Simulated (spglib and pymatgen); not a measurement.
Space group P6/mmm (No. 191); a = b = 5.584 Å, c = 3.994 Å, α = β = 90.00°, γ = 120.00°

| atom | site | symmetry | x | y | z |
|---|---|---|---|---|---|
| Nd | 1a | 6/mmm | 0.0000 | 0.0000 | 0.0000 |
| Ga | 2c | -6m2 | 0.3333 | 0.6667 | 0.0000 |
| Pt | 3g | mmm | 0.5000 | 0.5000 | 0.5000 |

Problem. Which lines does a powder of this crystal give with neutron radiation (λ = 1.5401 Å)?

Solution. Simulated powder pattern, neutron, λ = 1.5401 Å (kinematic, ideal powder, no thermal factors, coherent scattering alone; the 30 strongest lines at most, above 1 %, up to 2θ = 90°):

| 2θ (°) | I/Imax (%) | hkl |
|---|---|---|
| 18.32 | 18 | (1 0 -1 0) |
| 22.23 | 2.0 | (0001) |
| 28.96 | 17 | (1 0 -1 1) |
| 32.02 | 12 | (1 1 -2 0) |
| 37.14 | 47 | (2 0 -2 0) |
| 39.33 | 100 | (1 1 -2 1) |
| 43.71 | 66 | (2 0 -2 1) |
| 45.36 | 33 | (0002) |
| 49.31 | 5.6 | (1 0 -1 2) |
| 49.83 | 5.5 | (2 1 -3 0) |
| 55.20 | 11 | (2 1 -3 1) |
| 56.60 | 8.5 | (1 1 -2 2) |
| 57.07 | 4.2 | (3 0 -3 0) |
| 60.01 | 41 | (2 0 -2 2) |
| 62.01 | 47 | (3 0 -3 1) |
| 66.95 | 54 | (2 2 -4 0) |
| 69.65 | 6.6 | (2 1 -3 2) |
| 70.07 | 3.3 | (3 1 -4 0) |
| 71.51 | 1.6 | (2 2 -4 1) |
| 73.72 | 3.6 | (1 0 -1 3) |
| 74.54 | 7.2 | (3 1 -4 1) |
| 75.74 | 5.7 | (3 0 -3 2) |
| 79.12 | 14 | (4 0 -4 0) |
| 79.70 | 34 | (1 1 -2 3) |
| 82.64 | 26 | (2 0 -2 3) |
| 83.43 | 26 | (4 0 -4 1) |
| 84.59 | 82 | (2 2 -4 2) |
| 87.51 | 5.1 | (3 1 -4 2) |
| 87.90 | 2.6 | (3 2 -5 0) |

Coordinates from mp-1220219 of the Materials Project (computed, not measured). By spglib and pymatgen, symprec 0.01 Å.
